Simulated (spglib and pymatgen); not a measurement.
A powder of ScMn2 is hexagonal.

Simulated powder pattern, Mo Kα, λ = 0.71073 Å (kinematic, ideal powder, no thermal factors, no anomalous dispersion; the 18 strongest lines at most, above 1 %, up to 2θ = 45°):

```tsv
2θ (°)	I/Imax (%)
8.81	12
15.29	22
17.32	59
18.25	97
18.36	100
19.88	20
20.30	29
21.78	13
27.89	23
28.49	24
30.72	28
30.86	30
30.93	12
35.04	12
35.60	11
36.15	10
36.98	15
42.50	11
```

### Question
What lattice and cell parameters give these lines?

### Answer
Centring P, a = b = 5.342 Å, c = 8.235 Å, α = β = 90.00°, γ = 120.00°. Lines: 8.81° (1 0 -1 0), 15.29° (1 1 -2 0), 17.32° (1 0 -1 3), 18.25° (1 1 -2 2), 18.36° (2 0 -2 1), 19.88° (0004), 20.30° (2 0 -2 2), 21.78° (1 0 -1 4), 27.89° (2 1 -3 3), 28.49° (3 0 -3 2), 30.72° (2 0 -2 5), 30.86° (2 2 -4 0), 30.93° (2 1 -3 4), 35.04° (2 0 -2 6), 35.60° (3 1 -4 3), 36.15° (4 0 -4 1), 36.98° (2 2 -4 4), 42.50° (4 1 -5 2). The structure behind the pattern has space group P6₃/mmc (No. 194); the lines alone need not fix it.

Structure: Materials Project mp-2039, relaxed with DFT. Analysis: spglib and pymatgen, 0.01 Å.
